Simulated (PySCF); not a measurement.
Gas-phase reaction: 3 C2H5OH ⇌ CH3CHO (ethanal) + C4H10 (n-butane) + 2 H2O

Energies from PySCF, thermal terms from the rigid-rotor harmonic-oscillator model, ideal gas at 1 bar. 'Table' is the NASA 1993 thermochemical table (part measured, part estimated). S°(298 K) at PBE0/def2-TZVP differs from the NASA 1993 table for C2H5OH (-11 J/mol/K), C4H10 (n-butane) (-9 J/mol/K); whether the harmonic model or the table's entry is off was not settled. † marks an energy on the PBE0/def2-TZVP geometry and frequencies. MP2 and CCSD(T) freeze the core. All species are closed-shell singlets. No R ln 2 is added for the mirror-image form of C2H5OH. MP2 isn't extrapolated to the basis-set limit; its ΔH°(298 K) is -67.1 kJ in def2-SVP and -76.3 kJ in def2-TZVPP. CCSD(T) isn't extrapolated to the basis-set limit. The harmonic model lacks anharmonicity and excited electronic states, which grow with temperature; levels with a mode under 35 cm⁻¹ are left out. Internal rotation in C2H5OH, CH3CHO (ethanal), C4H10 (n-butane) is treated as a harmonic vibration of one conformer, which makes the entropy rough.

| level | ΔH°(298 K), kJ | minus table | ΔG°(600 K), kJ |
|---|---|---|---|
| table | -70.8 | - | -138.7 |
| BLYP/def2-TZVP† | -71.7 | -0.9 | -152.0 |
| CCSD(T)/def2-SVP† | -60.7 | 10.1 | -141.0 |
| HF/def2-TZVP† | -62.3 | 8.5 | -142.5 |
| M06-2X/def2-TZVP† | -42.8 | 28.0 | -123.1 |
| MP2/def2-TZVPP† | -76.3 | -5.5 | -156.6 |
| PBE/def2-TZVP† | -55.4 | 15.4 | -135.6 |
| r2SCAN/def2-TZVP† | -52.6 | 18.2 | -132.9 |
| ωB97X-V/def2-TZVP† | -46.5 | 24.3 | -126.8 |
